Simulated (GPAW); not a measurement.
# Work function of S/Au(111) at several levels

How far do functional and basis move the work function of S/Au(111)?

Main program and level: GPAW 26.7.0; GPAW, PAW setups; slab in vacuum, relaxation, in the first sound run; inputs show where later runs differ.

## 1. Starting point

The cell holds 5 atoms: 4 Au and 1 S. Its edges and angles: a = 2.885 Å, b = 2.885 Å, c = 22.907 Å, α = 90.0°, β = 90.0°, γ = 60.0°. Vacuum lies along c.

Coordinates:

```cif
data_structure
_symmetry_space_group_name_H-M 'P 1'
_symmetry_Int_Tables_number 1
_cell_length_a 2.8850
_cell_length_b 2.8850
_cell_length_c 22.9073
_cell_angle_alpha 90.000
_cell_angle_beta 90.000
_cell_angle_gamma 60.000
_cell_volume 165.12
loop_
_atom_site_label
_atom_site_type_symbol
_atom_site_fract_x
_atom_site_fract_y
_atom_site_fract_z
_atom_site_occupancy
Au1 Au 0.00000 0.00000 0.30558 1
Au2 Au 0.33333 0.33333 0.40841 1
Au3 Au 0.66667 0.66667 0.51124 1
Au4 Au 0.00000 0.00000 0.61407 1
S5 S 0.33333 0.33333 0.69442 1
```

## 2. Relaxation

The atoms are relaxed first, since the surface dipole, and with it the work function, follows the positions of the outer layers. The lowest 2 atoms are held at bulk positions and keep their forces.

Contents of run.py:

```python
import json
import numpy as np
from ase import Atoms
from ase.constraints import FixAtoms
from ase.optimize import BFGS
from gpaw import GPAW, PW

slab = Atoms(
    ['Au', 'Au', 'Au', 'Au', 'S'],
    positions=[
        [0.00000, 0.00000, 7.00000],
        [1.44250, 0.83283, 9.35559],
        [2.88500, 1.66565, 11.71118],
        [0.00000, 0.00000, 14.06677],
        [1.44250, 0.83283, 15.90726]],
    cell=[[2.885, 0.0, 0.0], [1.4425, 2.49848, 0.0], [0.0, 0.0, 22.90726]],
    pbc=[True, True, False])

slab.calc = GPAW(mode=PW(400), xc='PBE', kpts={'size': (13, 13, 1), 'gamma': True},
                 occupations={'name': 'fermi-dirac', 'width': 0.1}, nbands='160%',
                 convergence={'density': 1e-05}, maxiter=200,
                 poissonsolver={'dipolelayer': 'xy'},
                 symmetry={'tolerance': 1e-3, 'extra_ids': [1, 1, 0, 0, 0]}, txt='slab.txt')
result = {}
slab.set_constraint(FixAtoms([0, 1]))
path = []
opt = BFGS(slab, maxstep=0.2)
opt.attach(lambda: path.append((slab.get_potential_energy(), slab.positions.tolist(), slab.get_forces().tolist())))
result['relaxed'] = bool(opt.run(fmax=0.03, steps=40))
result['path'] = path
energy = slab.get_potential_energy()
fermi = slab.calc.get_fermi_level()
v = slab.calc.get_electrostatic_potential().mean((0, 1)) - fermi
n = slab.calc.get_pseudo_density().mean((0, 1))
L = slab.cell[2, 2]
z = np.arange(len(v)) * L / len(v)
low, high = slab.positions[:, 2].min(), slab.positions[:, 2].max()
below, above = np.interp([low - 4.8, high + 4.8], z, v)
slopes = [np.interp(x, z, np.gradient(v, z)) for x in (low - 4.8, high + 4.8)]
eps = np.array([[slab.calc.get_eigenvalues(k, s) for k in range(len(slab.calc.get_ibz_k_points()))]
                for s in range(slab.calc.get_number_of_spins())]) - fermi
top, bottom = eps[eps < 0].max(), eps[eps > 0].min()
dipole = slab.get_dipole_moment()[2]
print(f'energy {energy:.4f} eV, Fermi level {fermi:.4f} eV, dipole {dipole:.5f} e A')
print(f'potential 4.8 A off the faces, from the Fermi level: lower {below:.4f} eV, upper {above:.4f} eV')
print(f'slope of the potential there: lower {slopes[0]:.5f}, upper {slopes[1]:.5f} eV/A')
print(f'nearest levels on the mesh: {top:.4f} and {bottom:.4f} eV')
print('magnetic moment', round(slab.get_magnetic_moment(), 3))
result.update(energy=energy, fermi=fermi, dipole=dipole, below=below, above=above, slopes=slopes, edges=[top, bottom],
              z=z.tolist(), v=v.tolist(), n=n.tolist(), positions=slab.positions.tolist(),
              forces=slab.get_forces(apply_constraint=False).tolist(), moments=slab.get_magnetic_moments().tolist())
json.dump(result, open('result.json', 'w'))
```

Started as:

```
$ OMP_NUM_THREADS=1 OPENBLAS_NUM_THREADS=1 python run.py
```

The log of the run:

```text
Step          Energy          fmax
BFGS:    0      -14.690896        1.983809
BFGS:    1      -14.765886        1.578125
BFGS:    2      -14.886156        0.694344
BFGS:    3      -14.909472        0.496460
BFGS:    4      -14.930133        0.631317
BFGS:    5      -14.945331        0.598400
BFGS:    6      -14.957604        0.471808
BFGS:    7      -14.970917        0.560091
BFGS:    8      -14.989543        0.715784
BFGS:    9      -15.008637        0.711534
BFGS:   10      -15.025112        0.586275
BFGS:   11      -15.041334        0.385777
BFGS:   12      -15.053623        0.182010
BFGS:   13      -15.056967        0.052427
BFGS:   14      -15.057240        0.010986
energy -15.0268 eV, Fermi level 2.2116 eV, dipole -0.01380 e A
potential 4.8 A off the faces, from the Fermi level: lower 5.2028 eV, upper 5.5457 eV
slope of the potential there: lower -0.00036, upper 0.00008 eV/A
nearest levels on the mesh: -0.1458 and 0.0067 eV
magnetic moment 0.0
```

Wall time 17 min (1 thread of Arm Neoverse V1, shared host); peak memory 0.22 GiB.

Step by step:

| step | energy less that of the first step (eV) | largest force (eV/Å) |
| --- | --- | --- |
| 1 | 0.0000 | 1.9838 |
| 2 | -0.0749 | 1.5781 |
| 3 | -0.1948 | 0.6943 |
| 4 | -0.2178 | 0.4965 |
| 5 | -0.2382 | 0.6313 |
| 6 | -0.2534 | 0.5984 |
| 7 | -0.2658 | 0.4718 |
| 8 | -0.2793 | 0.5601 |
| 9 | -0.2981 | 0.7158 |
| 10 | -0.3174 | 0.7115 |
| 11 | -0.3341 | 0.5863 |
| 12 | -0.3505 | 0.3858 |
| 13 | -0.3629 | 0.1820 |
| 14 | -0.3663 | 0.0524 |
| 15 | -0.3666 | 0.0110 |

The atoms that moved most (Å):

```
atom     dx     dy     dz  length
  S5  0.000  0.000  0.644   0.644
 Au4  0.000  0.000  0.238   0.238
 Au3  0.000  0.000  0.120   0.120
```

The relaxed structure:

```xyz
5
Lattice="2.8850 0.0000 0.0000 1.4425 2.4985 0.0000 0.0000 0.0000 22.9073" Properties=species:S:1:pos:R:3
Au    0.0000    0.0000    7.0000
Au    1.4425    0.8328    9.3556
Au    2.8850    1.6657   11.8314
Au    0.0000    0.0000   14.3050
S     1.4425    0.8328   16.5516
```

Numbers from this step:

```
dipole along the normal                    : -0.01380 e·Å
levels nearest the Fermi level on the mesh : -0.1458, 0.006701 eV from the Fermi level
upper work function                        : 5.546 eV
lower work function                        : 5.203 eV
```

Table of electrostatic potential energy of an electron (without an applied field's), less the Fermi level, planar mean by z:

z (Å), electrostatic potential energy of an electron (without an applied field's), less the Fermi level, planar mean (eV) and a bar from the least value:
```
      0.0        5.4 ##############################
      0.5        5.2 ##############################
      1.0        5.2 ##############################
      1.5        5.2 ##############################
      2.0        5.2 ##############################
      2.5        5.2 ##############################
      3.0        5.2 ##############################
      3.5        5.2 ##############################
      4.0        5.2 ##############################
      4.5        5.1 ##############################
      5.0        5.0 #############################
      5.5        4.2 #############################
      6.0        1.0 #########################
      6.5      -10.7 #############
      7.0      -23.4 
      7.5      -11.0 #############
      8.0       -0.3 ########################
      8.5       -2.1 ######################
      9.0      -16.1 #######
      9.5      -21.9 #
     10.0       -6.6 #################
     10.5        1.0 #########################
     11.0       -2.3 ######################
     11.5      -16.9 #######
     12.0      -21.5 ##
     12.5       -5.9 ##################
     13.0        1.0 #########################
     13.5       -2.8 #####################
     14.0      -17.8 ######
     14.5      -21.0 ##
     15.0       -5.5 ###################
     15.5        0.7 #########################
     16.0       -5.6 ##################
     16.5      -23.2 
     17.0       -8.4 ################
     17.5        2.5 ###########################
     18.0        4.9 #############################
     18.5        5.4 ##############################
     19.0        5.5 ##############################
     19.5        5.5 ##############################
     20.0        5.5 ##############################
     20.5        5.5 ##############################
     21.0        5.5 ##############################
     21.5        5.5 ##############################
     22.0        5.5 ##############################
     22.5        5.5 ##############################
```

Table of pseudo valence density, planar mean by z:

| z (Å) | pseudo valence density, planar mean (e/Å³) |
| --- | --- |
| 0.00 | 0 |
| 0.64 | 0 |
| 1.27 | 0 |
| 1.91 | 1.5e-6 |
| 2.55 | 1.4e-5 |
| 2.97 | 4.2e-5 |
| 3.61 | 2.2e-4 |
| 4.24 | 0.00127 |
| 4.88 | 0.00742 |
| 5.51 | 0.0463 |
| 6.15 | 0.298 |
| 6.79 | 1.09 |
| 7.42 | 0.751 |
| 8.06 | 0.260 |
| 8.48 | 0.328 |
| 9.12 | 1.06 |
| 9.76 | 0.781 |
| 10.39 | 0.241 |
| 11.03 | 0.358 |
| 11.67 | 1.16 |
| 12.30 | 0.676 |
| 12.94 | 0.222 |
| 13.57 | 0.408 |
| 14.21 | 1.24 |
| 14.64 | 0.897 |
| 15.27 | 0.281 |
| 15.91 | 0.379 |
| 16.54 | 0.424 |
| 17.18 | 0.355 |
| 17.82 | 0.0638 |
| 18.45 | 0.00824 |
| 19.09 | 0.00109 |
| 19.73 | 1.5e-4 |
| 20.15 | 4.1e-5 |
| 20.79 | 5.2e-6 |
| 21.42 | 0 |
| 22.06 | 0 |
| 22.70 | 0 |

The relaxation lowered the energy of the cell by 0.367 eV (energies extrapolated to zero smearing; the optimiser's log prints free energies). The largest force left on a free atom is 0.011 eV/Å.

## 3. Plane waves, PBE

The work function is the vacuum plateau of the electrostatic potential less the Fermi level; a dipole layer lets the two faces have plateaus of their own.

This step: GPAW, PAW setups; slab in vacuum (GPAW 26.7.0).

run.py: that of step 2 with these lines changed.

```diff
@@ -3,4 +3,2 @@
 from ase import Atoms
-from ase.constraints import FixAtoms
-from ase.optimize import BFGS
 from gpaw import GPAW, PW
@@ -12,5 +10,5 @@
         [1.44250, 0.83283, 9.35559],
-        [2.88500, 1.66565, 11.71118],
-        [0.00000, 0.00000, 14.06677],
-        [1.44250, 0.83283, 15.90726]],
+        [2.88500, 1.66565, 11.83137],
+        [-0.00000, -0.00000, 14.30502],
+        [1.44250, 0.83283, 16.55162]],
     cell=[[2.885, 0.0, 0.0], [1.4425, 2.49848, 0.0], [0.0, 0.0, 22.90726]],
@@ -22,10 +20,4 @@
                  poissonsolver={'dipolelayer': 'xy'},
-                 symmetry={'tolerance': 1e-3, 'extra_ids': [1, 1, 0, 0, 0]}, txt='slab.txt')
+                 symmetry={'tolerance': 1e-3}, txt='slab.txt')
 result = {}
-slab.set_constraint(FixAtoms([0, 1]))
-path = []
-opt = BFGS(slab, maxstep=0.2)
-opt.attach(lambda: path.append((slab.get_potential_energy(), slab.positions.tolist(), slab.get_forces().tolist())))
-result['relaxed'] = bool(opt.run(fmax=0.03, steps=40))
-result['path'] = path
 energy = slab.get_potential_energy()
```

The log of the run:

```text
energy -15.0268 eV, Fermi level 2.2117 eV, dipole -0.01376 e A
potential 4.8 A off the faces, from the Fermi level: lower 5.2027 eV, upper 5.5457 eV
slope of the potential there: lower -0.00037, upper 0.00009 eV/A
nearest levels on the mesh: -0.1458 and 0.0067 eV
magnetic moment 0.0
```

Run time: 74 s. Hardware: 1 thread; peak memory 0.23 GiB.

Numbers from this step:

* dipole along the normal: -0.01376 e·Å
* levels nearest the Fermi level on the mesh: -0.1458, 0.006688 eV from the Fermi level

The electrostatic potential energy of an electron (without an applied field's), less the Fermi level, planar mean oscillates, so the rows of the table below give means over windows of 2.44 Å about each position, cut where the curve ends. Its maxima inside the range that stand out by 2 % of the span (Å: eV): 8.2: 0.447, 10.6: 1.17, 13.0: 1.17, 15.5: 0.702. Its minima: 7.0: -23.4, 9.3: -23.5, 11.9: -23.4, 14.3: -23.6, 16.5: -23.9.

Table of electrostatic potential energy of an electron (without an applied field's), less the Fermi level, planar mean by z; means over each step:

z (Å), electrostatic potential energy of an electron (without an applied field's), less the Fermi level, planar mean (eV) and a bar from the least value:
```
     1.22        5.2 #############################
     3.66        5.2 #############################
     6.10       -5.5 #########
     8.54      -10.1 
    10.98       -9.1 ##
    13.42       -9.1 ##
    15.86       -9.1 ##
    18.30        4.0 ###########################
    20.74        5.5 ##############################
```

The pseudo valence density, planar mean oscillates, so the rows of the table below give means over windows of 2.33 Å about each position, cut where the curve ends. Its maxima inside the range that stand out by 2 % of the span (Å: e/Å³): 7.0: 1.27, 9.3: 1.28, 11.9: 1.27, 14.2: 1.24, 16.3: 0.486, 16.8: 0.479. Its minima: 8.3: 0.252, 10.6: 0.207, 13.2: 0.214, 15.5: 0.244, 16.5: 0.424.

Table of pseudo valence density, planar mean by z; means over each step:

| z (Å) | pseudo valence density, planar mean (e/Å³) |
| --- | --- |
| 1.17 | 1.3e-6 |
| 3.50 | 6.5e-4 |
| 5.83 | 0.322 |
| 8.16 | 0.641 |
| 10.48 | 0.581 |
| 12.82 | 0.593 |
| 15.14 | 0.612 |
| 17.48 | 0.227 |
| 19.80 | 6.5e-4 |
| 22.13 | 0 |

Force by atom:

```csv
atom,x (eV/Å),y (eV/Å),z (eV/Å),size
Au1,0.000,0.000,-0.610,0.610
Au2,0.000,0.000,0.624,0.624
Au3,0.000,0.000,-0.011,0.011
Au4,0.000,0.000,-0.008,0.008
S5,0.000,0.000,0.006,0.006
```

The potential is flat to 3.7e-4 eV/Å where it is read, so the vacuum is wide enough.

## 4. Self-consistent run: xc = "LDA"

The same geometry under LDA, to see how far the functional moves the levels against the vacuum.

run.py: that of step 3 with these lines changed.

```diff
@@ -16,3 +16,3 @@
 
-slab.calc = GPAW(mode=PW(400), xc='PBE', kpts={'size': (13, 13, 1), 'gamma': True},
+slab.calc = GPAW(mode=PW(400), xc='LDA', kpts={'size': (13, 13, 1), 'gamma': True},
                  occupations={'name': 'fermi-dirac', 'width': 0.1}, nbands='160%',
```

The log of the run:

```text
energy -20.2804 eV, Fermi level 1.8738 eV, dipole -0.00549 e A
potential 4.8 A off the faces, from the Fermi level: lower 5.6236 eV, upper 5.7589 eV
slope of the potential there: lower -0.00028, upper 0.00008 eV/A
nearest levels on the mesh: -0.1479 and 0.0091 eV
magnetic moment 0.0
```

Run time: 83 s. Hardware: 1 thread; peak memory 0.24 GiB.

This step gave:

```yaml
dipole_along_the_normal: -0.005487 e·Å
levels_nearest_the_fermi_level_on_the_mesh: -0.1479, 0.009100 eV from the Fermi level
upper_work_function: 5.759 eV
lower_work_function: 5.624 eV
```

The electrostatic potential energy of an electron (without an applied field's), less the Fermi level, planar mean by z:

```csv
z (Å),"electrostatic potential energy of an electron (without an applied field's), less the Fermi level, planar mean (eV)"
0.0,5.69
0.5,5.62
1.0,5.62
1.5,5.62
2.0,5.62
2.5,5.62
3.0,5.62
3.5,5.62
4.0,5.61
4.5,5.57
5.0,5.39
5.5,4.64
6.0,1.41
6.5,-10.3
7.0,-23.0
7.5,-10.6
8.0,0.177
8.5,-1.64
9.0,-15.8
9.5,-21.6
10.0,-6.15
10.5,1.47
11.0,-1.84
11.5,-16.5
12.0,-21.2
12.5,-5.47
13.0,1.48
13.5,-2.34
14.0,-17.5
14.5,-20.7
15.0,-5.12
15.5,0.981
16.0,-5.36
16.5,-23.0
17.0,-8.20
17.5,2.61
18.0,5.11
18.5,5.63
19.0,5.73
19.5,5.75
20.0,5.76
20.5,5.76
21.0,5.76
21.5,5.76
22.0,5.76
22.5,5.76
```

The pseudo valence density, planar mean oscillates, so the rows of the table below give means over windows of 2.33 Å about each position, cut where the curve ends. Its maxima inside the range that stand out by 2 % of the span (Å: e/Å³): 7.0: 1.27, 9.3: 1.28, 11.9: 1.27, 14.2: 1.24, 16.3: 0.486, 16.8: 0.481. Its minima: 8.3: 0.254, 10.6: 0.208, 13.2: 0.215, 15.5: 0.245, 16.5: 0.427.

The pseudo valence density, planar mean by z; means over each step:

z (Å), pseudo valence density, planar mean (e/Å³) and a bar:
```
     1.17       0.00 
     3.50       0.00 
     5.83       0.32 ###############
     8.16       0.64 ##############################
    10.48       0.58 ###########################
    12.82       0.59 ############################
    15.14       0.61 #############################
    17.48       0.23 ###########
    19.80       0.00 
    22.13       0.00
```

Force by atom:

| atom | x (eV/Å) | y (eV/Å) | z (eV/Å) | size |
| --- | --- | --- | --- | --- |
| Au1 | 0.000 | 0.000 | -0.033 | 0.033 |
| Au2 | 0.000 | 0.000 | 0.549 | 0.549 |
| Au3 | 0.000 | 0.000 | -0.021 | 0.021 |
| Au4 | 0.000 | 0.000 | -0.065 | 0.065 |
| S5 | 0.000 | 0.000 | -0.431 | 0.431 |

The upper face's work function is 5.759 eV, against 5.546 eV in the first plane-wave PBE run at this geometry.

## 5. Self-consistent run: xc = "revPBE"

The same geometry under revPBE, to see how far the functional moves the levels against the vacuum.

run.py: that of step 4 with these lines changed.

```diff
@@ -16,3 +16,3 @@
 
-slab.calc = GPAW(mode=PW(400), xc='LDA', kpts={'size': (13, 13, 1), 'gamma': True},
+slab.calc = GPAW(mode=PW(400), xc='revPBE', kpts={'size': (13, 13, 1), 'gamma': True},
                  occupations={'name': 'fermi-dirac', 'width': 0.1}, nbands='160%',
```

The log of the run:

```text
energy -12.8429 eV, Fermi level 2.3103 eV, dipole -0.01661 e A
potential 4.8 A off the faces, from the Fermi level: lower 5.0418 eV, upper 5.4563 eV
slope of the potential there: lower -0.00042, upper 0.00009 eV/A
nearest levels on the mesh: -0.1367 and 0.0060 eV
magnetic moment 0.0
```

Wall time 75 s (1 thread); peak memory 0.23 GiB.

This step gave:

| Quantity | Value |
| --- | --- |
| dipole along the normal | -0.01661 e·Å |
| levels nearest the Fermi level on the mesh | -0.1367, 0.005990 eV from the Fermi level |
| upper work function | 5.456 eV |
| lower work function | 5.042 eV |

The upper face's work function is 5.456 eV, against 5.546 eV in the first plane-wave PBE run at this geometry.

## 6. Self-consistent run: xc = "RPBE"

The same geometry under RPBE, to see how far the functional moves the levels against the vacuum.

run.py: that of step 5 with these lines changed.

```diff
@@ -16,3 +16,3 @@
 
-slab.calc = GPAW(mode=PW(400), xc='revPBE', kpts={'size': (13, 13, 1), 'gamma': True},
+slab.calc = GPAW(mode=PW(400), xc='RPBE', kpts={'size': (13, 13, 1), 'gamma': True},
                  occupations={'name': 'fermi-dirac', 'width': 0.1}, nbands='160%',
```

The log of the run:

```text
energy -12.4125 eV, Fermi level 2.3312 eV, dipole -0.01757 e A
potential 4.8 A off the faces, from the Fermi level: lower 5.0195 eV, upper 5.4582 eV
slope of the potential there: lower -0.00045, upper 0.00010 eV/A
nearest levels on the mesh: -0.1382 and 0.0059 eV
magnetic moment 0.0
```

The job ended after 75 s (1 thread; peak memory 0.23 GiB).

This step gave:

```yaml
dipole_along_the_normal: -0.01757 e·Å
levels_nearest_the_fermi_level_on_the_mesh: -0.1382, 0.005903 eV from the Fermi level
upper_work_function: 5.458 eV
lower_work_function: 5.019 eV
```

The electrostatic potential energy of an electron (without an applied field's), less the Fermi level, planar mean oscillates, so the rows of the table below give means over windows of 2.44 Å about each position, cut where the curve ends. Its maxima inside the range that stand out by 2 % of the span (Å: eV): 8.2: 0.306, 10.6: 1.03, 13.0: 1.04, 15.5: 0.609. Its minima: 7.0: -23.4, 9.3: -23.6, 11.9: -23.4, 14.3: -23.6, 16.5: -23.9.

The electrostatic potential energy of an electron (without an applied field's), less the Fermi level, planar mean by z; means over each step:

| z (Å) | electrostatic potential energy of an electron (without an applied field's), less the Fermi level, planar mean (eV) |
| --- | --- |
| 1.22 | 5.04 |
| 3.66 | 4.99 |
| 6.10 | -5.66 |
| 8.54 | -10.2 |
| 10.98 | -9.22 |
| 13.42 | -9.23 |
| 15.86 | -9.16 |
| 18.30 | 3.96 |
| 20.74 | 5.46 |

The upper face's work function is 5.458 eV, against 5.546 eV in the first plane-wave PBE run at this geometry.

(Part 1 of 2 ends here.)

[Logs are printed without paths, hosts, clocks, repeated set-up lines and the standing remarks that a program may print on its own settings, such as how far it seeks lower states.]

[Hosts, paths, dates, database ids (printed as entryN), source tags and the programs' standing remarks are cut or masked in the printed files.]
